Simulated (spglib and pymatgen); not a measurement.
Space group P4₂/mbc (No. 135); a = b = 6.783 Å, c = 7.462 Å, α = β = γ = 90.00°

| atom | site | symmetry | x | y | z |
|---|---|---|---|---|---|
| Dy | 8g | ..2 | 0.1908 | 0.3092 | 0.2500 |
| B | 8h | m.. | 0.1514 | 0.0343 | 0.0000 |
| B | 8h | m.. | 0.4026 | 0.0947 | 0.0000 |
| C | 8h | m.. | 0.1775 | 0.0407 | 0.5000 |

Q: Generate every atomic position in the conventional cell.

A: 32 atoms, in fractional coordinates:

```tsv
atom	x	y	z
Dy	0.1908	0.3092	0.2500
Dy	0.1908	0.3092	0.7500
Dy	0.3092	0.8092	0.2500
Dy	0.3092	0.8092	0.7500
Dy	0.6908	0.1908	0.2500
Dy	0.6908	0.1908	0.7500
Dy	0.8092	0.6908	0.2500
Dy	0.8092	0.6908	0.7500
B	0.0343	0.8486	0.5000
B	0.1514	0.0343	0.0000
B	0.3486	0.5343	0.0000
B	0.4657	0.3486	0.5000
B	0.5343	0.6514	0.5000
B	0.6514	0.4657	0.0000
B	0.8486	0.9657	0.0000
B	0.9657	0.1514	0.5000
B	0.0947	0.5974	0.5000
B	0.0974	0.5947	0.0000
B	0.4026	0.0947	0.0000
B	0.4053	0.0974	0.5000
B	0.5947	0.9026	0.5000
B	0.5974	0.9053	0.0000
B	0.9026	0.4053	0.0000
B	0.9053	0.4026	0.5000
C	0.0407	0.8225	0.0000
C	0.1775	0.0407	0.5000
C	0.3225	0.5407	0.5000
C	0.4593	0.3225	0.0000
C	0.5407	0.6775	0.0000
C	0.6775	0.4593	0.5000
C	0.8225	0.9593	0.5000
C	0.9593	0.1775	0.0000
```

The structure is the DFT-relaxed one (GGA, GGA+U or r2SCAN) of Materials Project entry mp-15644. (spglib and pymatgen; tolerance 0.01 Å.)
